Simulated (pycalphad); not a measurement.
**Phase fractions of Al-0.718Li-2.255Cu (wt.%)**

CALPHAD calculation (pycalphad, COST 507 light-alloy database (1999)), 1 atm. These are 1990s assessments: newer ones move some temperatures and phases. Amounts are mole fractions of atoms. Kinetics are ignored, which matters at the lower temperatures.

```
T (K)  liquid    fcc  ALCULI_TB  ALCULI_T1  ALCULI_T2
-----  ------  -----  ---------  ---------  ---------
940     1.000      -          -          -          -
900     0.105  0.895          -          -          -
860         -      …          -          -          -
720         -  0.997      0.003          -          -
680         -  0.986      0.008      0.006          -
640         -  0.974          -      0.026          -
600         -      …          -          …          -
560         -  0.964          -      0.036          -
520         -  0.953          -      0.029      0.018
480         -  0.940          -      0.020      0.040
440         -  0.930          -      0.013      0.057
400         -  0.923          -      0.007      0.069
```

Complete the blanks.


- 860, fcc: 1.000
- 600, fcc: 0.968
- 600, ALCULI_T1: 0.032

Database names, with the compositions (at.%) that they take in these runs: ALCULI_TB: Al 60 Cu 32 Li 8; ALCULI_T1: Al 50 Li 25 Cu 25; ALCULI_T2: Al 57 Li 32 Cu 11.
